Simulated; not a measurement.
Input and output of a self-consistent single point for NiSb (P3m1, 4 atoms in the cell) (unnamed code).

Method: PBE (plane waves, PAW; the unnamed code).

The change in words: lattice scaled by 0.98; kpoints.mp_grid.grid: 10 10 7 → 9 9 6. Reference geometry:
```
NiSb
1.0
    1.95911    -3.39327     0.00000
    1.95911     3.39327     0.00000
    0.00000     0.00000     5.11461
Ni Sb
2 2
Cartesian
  0.00000   0.00000   2.60731
  0.00000   0.00000   0.00000
  1.95911   1.13109   1.27865
  1.95911  -1.13109   3.83596
```

Reference input (self-consistent single point, DFT, PBE, plane waves, default PAW files): basis.ecutwfc = 30.9 Ry; kpoints.mp_grid.grid = 10 10 7; hamiltonian.xc = pbe; hamiltonian.pseudopotentials = {kind: paw} (the program's default PAW files); scf.occupations.method = gaussian; scf.occupations.width = 0.0073 Ry. This run's input differs from it in these lines:

Input for the unnamed code:
```diff
@@ -2,5 +2,5 @@
   lattice:
-    - [1.959105, -3.393269, 0.000000]
-    - [1.959105, 3.393269, 0.000000]
-    - [0.000000, 0.000000, 5.114610]
+    - [1.919923, -3.325404, 0.000000]
+    - [1.919923, 3.325404, 0.000000]
+    - [0.000000, 0.000000, 5.012318]
   atoms:
@@ -14,3 +14,3 @@
   mp_grid:
-    grid: [10, 10, 7]
+    grid: [9, 9, 6]
 hamiltonian:
```

The program printed (abridged):

```
SCF iter   1: F=—  HF=-24649.189954 eV  |F-HF|=—  |Δ(HF+E_count)|=         —  Δρ=5.75e-3  dr2=1.37e-2  ethr=1.77e-3  ⟨swp⟩=6.5  Hψ=9817  notcnv=0  defer=8
all-band conjugate gradients solve this SCF's bands
preconditioner: auto → Kerker (q_TF=auto, 2.742 Å⁻¹)
SCF iter   2: F=—  HF=-24649.188538 eV  |F-HF|=—  |Δ(HF+E_count)|=   1.42e-3  Δρ=1.93e-3  dr2=1.89e-3  ethr=2.07e-5  ⟨swp⟩=2.0  Hψ=4051  notcnv=0  defer=14
   [... lines left out ...]
SCF iter   4: F=—  HF=-24649.188335 eV  |F-HF|=—  |Δ(HF+E_count)|=   3.96e-5  Δρ=1.57e-4  dr2=2.18e-5  ethr=7.92e-7  ⟨swp⟩=1.7  Hψ=2662  notcnv=0  defer=14
SCF iter   5: F=—  HF=-24649.188341 eV  |F-HF|=—  |Δ(HF+E_count)|=   5.67e-6  Δρ=5.37e-5  dr2=1.24e-6  ethr=3.31e-8  ⟨swp⟩=2.1  Hψ=3313  notcnv=0  defer=14
SCF iter   6: F=—  HF=-24649.188341 eV  |F-HF|=—  |Δ(HF+E_count)|=   1.49e-7  Δρ=1.21e-5  dr2=1.25e-7  ethr=1.88e-9  ⟨swp⟩=2.0  Hψ=3240  notcnv=0  defer=14
SCF iter   7: F=-24649.188341 eV  HF=-24649.188341 eV  |F-HF|=4.31e-9  |Δ(HF+E_count)|=   1.55e-9  Δρ=4.31e-6  dr2=8.75e-9  ethr=1.52e-10  ⟨swp⟩=8.1  Hψ=10912  notcnv=0
SCF 1 converged in 7 iterations: F = -24649.188341 eV  dr2 = 8.75e-9
Free energy (F): -24649.188341 eV
Internal energy: -24649.182342 eV  (E = F + TS)
E sigma→0 (E₀):  -24649.185341 eV
Entropy (-TS):   -0.005999 eV (-1.500 meV/atom)
Fermi energy:    16.748275 eV
--- Forces (eV/Å), atoms counted from 1 ---
  atom   1  Ni    -0.00000000     0.00000000    -0.62002150
  atom   2  Ni     0.00000000     0.00000000     0.36420566
  atom   3  Sb     0.00000000    -0.00000000     0.12482546
  atom   4  Sb     0.00000000     0.00000000     0.13098873
--- Stress (GPa, compression-positive) ---
       14.378769      -0.000000       0.000000
        0.000000      14.378769       0.000000
        0.000000       0.000000      13.440412
  P = ⅓ Tr σ = 14.0660 GPa (140.660 kbar)
  The stress holds the Pulay correction. Without it, at fixed plane waves, as pw.x and ABINIT print it: P = 13.9910 GPa
```

The run converged in 7 iterations. Against the reference run the free energy rises by 55.0 meV/atom, the pressure goes from 4.78 to 14.07 GPa and the largest force goes from 0.478 to 0.620 eV/Å.

The starting cell has typed, rounded lattice constants, without a prior relaxation at this level. Its lattice was rescaled by up to half a per cent. One atom was moved a little off its site on purpose. For this run, on top of that: lattice scaled by 0.98. Spin polarisation is off. With a pressure of about 14 GPa the cell is away from its equilibrium volume at this level. The unnamed code's pressure includes its estimate of the finite-basis (Pulay) stress.
